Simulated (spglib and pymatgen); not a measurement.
```cif
data_Hf4Mn8
_chemical_formula_sum 'Hf4 Mn8'
_space_group_name_H-M_alt 'P63/mmc'
_space_group_IT_number 194
_space_group_name_Hall '-P 6c 2c'
_cell_length_a 4.88095
_cell_length_b 4.88095
_cell_length_c 8.25001
_cell_angle_alpha 90.000
_cell_angle_beta 90.000
_cell_angle_gamma 120.000
loop_
_atom_site_label
_atom_site_type_symbol
_atom_site_symmetry_multiplicity
_atom_site_Wyckoff_symbol
_atom_site_fract_x
_atom_site_fract_y
_atom_site_fract_z
_atom_site_occupancy
Hf1 Hf 4 f 0.33333 0.66667 0.06652 1
Mn1 Mn 6 h 0.34150 0.17075 0.25000 1
Mn2 Mn 2 a 0.00000 0.00000 0.00000 1
```

Q: How many optical modes are there at Γ, of which symmetry, and which show in IR and Raman spectra?

A: Point group 6/mmm, 12 atoms in the primitive cell, 36 modes. Γ = 2A1g + A2g + 2B1g + 2E1g + 3E2g + 3A2u + B1u + 3B2u + 4E1u + 3E2u. Acoustic: A2u + E1u. IR active: 2A2u + 3E1u. Raman active: 2A1g + 2E1g + 3E2g. Silent: A2g + 2B1g + B1u + 3B2u + 3E2u. (Labels as in phonopy's character tables, standard setting.)

Q: Which tensor components does the point group allow?

A: 
* **Point group**: 6/mmm
* **Centre of inversion**: yes
* **Chiral (Sohncke) group**: no
* **Spontaneous polarisation**: forbidden
* **Dielectric tensor**: 2 independent; non-zero ε11, ε22, ε33
* **Piezoelectric tensor**: all zero
* **Elastic tensor**: 5 independent; non-zero C11, C12, C13, C22, C23, C33, C44, C55, C66

(Cartesian frame: a along x, b in the xy plane; Voigt indices.)

The structure is the DFT-relaxed one (GGA, GGA+U or r2SCAN) of Materials Project entry mp-11449. By spglib and pymatgen, symprec 0.01 Å.
